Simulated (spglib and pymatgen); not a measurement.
Space group Fm-3m (No. 225); a = 9.113 Å, b = 9.113 Å, c = 9.113 Å, α = 90.00°, β = 90.00°, γ = 90.00°

| atom | site | symmetry | x | y | z |
|---|---|---|---|---|---|
| Rb | 8c | -43m | 0.2500 | 0.2500 | 0.2500 |
| Rb | 4b | m-3m | 0.5000 | 0.5000 | 0.5000 |
| Rh | 4a | m-3m | 0.0000 | 0.0000 | 0.0000 |
| F | 24e | 4m.m | 0.0000 | 0.0000 | 0.2174 |

Problem. Treat the ions as point charges Rb +1, Rh +3, F -1: what are the Madelung potentials and the lattice sum per formula unit?

Solution. Ewald energy -92.15 eV per Rb3RhF6 (-8891 kJ/mol). Potentials: Rb (8c) -8.42 V, Rb (4b) -10.82 V, Rh (4a) -29.70 V, F (24e) 11.26 V (zero of potential: the cell average). This is the point-charge term alone, without repulsion, polarisation or covalency.

Coordinates from mp-1113824 of the Materials Project (computed, not measured). Analysis: spglib and pymatgen, 0.01 Å.
